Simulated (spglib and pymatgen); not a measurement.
Simulated powder pattern, Cu Kα, λ = 1.54184 Å (kinematic, ideal powder, no thermal factors, no anomalous dispersion; the 14 strongest lines at most, above 1 %, up to 2θ = 90°):

```tsv
2θ (°)	I/Imax (%)
36.70	84
40.49	65
41.39	24
42.32	100
42.78	41
43.61	45
44.93	24
46.18	38
48.60	20
68.65	27
69.94	21
70.88	20
76.13	24
78.04	33
```

Pick the candidate that matches the pattern.
(A) NbSi2, P6₄22 (No. 181), a = b = 4.8059 Å, c = 6.5882 Å, α = β = 90.00°, γ = 120.00°
(B) Nb3Si, I-4 (No. 82), a = b = 10.3529 Å, c = 5.1662 Å, α = β = γ = 90.00°
(C) NbCo2, Fd-3m, origin choice 1 (No. 227), a = b = c = 6.7917 Å, α = β = γ = 90.00°
(D) Nb6Co7, R-3m, hexagonal axes (No. 166), a = b = 4.8977 Å, c = 26.1769 Å, α = β = 90.00°, γ = 120.00°

D, Nb6Co7, R-3m, hexagonal axes (No. 166), a = b = 4.8977 Å, c = 26.1769 Å, α = β = 90.00°, γ = 120.00°

Other candidates: NbSi2, DFT-relaxed, Materials Project mp-12104; NbCo2, DFT-relaxed, Materials Project mp-670; Nb3Si, DFT-relaxed, Materials Project mp-1205390.

Structure: Materials Project mp-7250, relaxed with DFT. Worked out with spglib and pymatgen to 0.01 Å.
